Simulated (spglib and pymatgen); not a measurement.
# Er6FeSb2 in P-62m

Space group P-62m (No. 189); a = b = 8.1163 Å, c = 4.1371 Å, α = β = 90.00°, γ = 120.00°

```tsv
atom	site	symmetry	x	y	z
Er	3g	m2m	0.7631	0.7631	0.5000
Er	3f	m2m	0.0000	0.6027	0.0000
Fe	1a	-62m	0.0000	0.0000	0.0000
Sb	2d	-6..	0.3333	0.6667	0.5000
```

Q: Decompose the zone-centre vibrations into irreducible representations and say which are IR or Raman active.

A: Point group -6m2, 9 atoms in the primitive cell, 27 modes. Γ = 2A1' + 2A2' + 7E' + A1'' + 4A2'' + 2E''. Acoustic: E' + A2''. IR active: 6E' + 3A2''. Raman active: 2A1' + 6E' + 2E''. Silent: 2A2' + A1''. (Labels as in phonopy's character tables, standard setting.)

Structure: Materials Project mp-1206054, relaxed with DFT. Worked out with spglib and pymatgen to 0.01 Å.
